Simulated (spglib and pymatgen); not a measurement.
**V6Ga5: a form to analyse**

A powder of V₆Ga₅ is hexagonal.

Simulated powder pattern, Cu Kα1, λ = 1.54056 Å (kinematic, ideal powder, no thermal factors, no anomalous dispersion; the 18 strongest lines at most, above 1 %, up to 2θ = 90°):

| 2θ (°) | I/Imax (%) |
|---|---|
| 30.13 | 10 |
| 32.47 | 15 |
| 35.24 | 8.0 |
| 37.07 | 26 |
| 41.13 | 27 |
| 42.94 | 82 |
| 43.33 | 100 |
| 48.40 | 9.3 |
| 60.97 | 6.0 |
| 62.65 | 18 |
| 64.45 | 4.7 |
| 66.61 | 3.3 |
| 67.25 | 5.8 |
| 74.52 | 7.2 |
| 74.82 | 9.0 |
| 78.69 | 5.9 |
| 78.96 | 22 |
| 85.22 | 6.1 |

### Question
Index the lines and give the lattice centring and cell parameters.

### Answer
Centring P, a = b = 8.4174 Å, c = 5.0891 Å, α = β = 90.00°, γ = 120.00°. Lines: 30.13° (2 0 -2 1), 32.47° (2 1 -3 0), 35.24° (0002), 37.07° (2 1 -3 1), 41.13° (3 0 -3 1), 42.94° (2 2 -4 0), 43.33° (2 0 -2 2), 48.40° (3 1 -4 1), 60.97° (4 1 -5 1), 62.65° (4 0 -4 2), 64.45° (2 1 -3 3), 66.61° (3 3 -6 0), 67.25° (3 0 -3 3), 74.52° (0004), 74.82° (5 1 -6 1), 78.69° (6 0 -6 0), 78.96° (4 2 -6 2), 85.22° (5 2 -7 1). The structure behind the pattern has space group P6₃/mmc (No. 194); the lines alone need not fix it.

Structure: Materials Project mp-571557, relaxed with DFT. By spglib and pymatgen, symprec 0.01 Å.
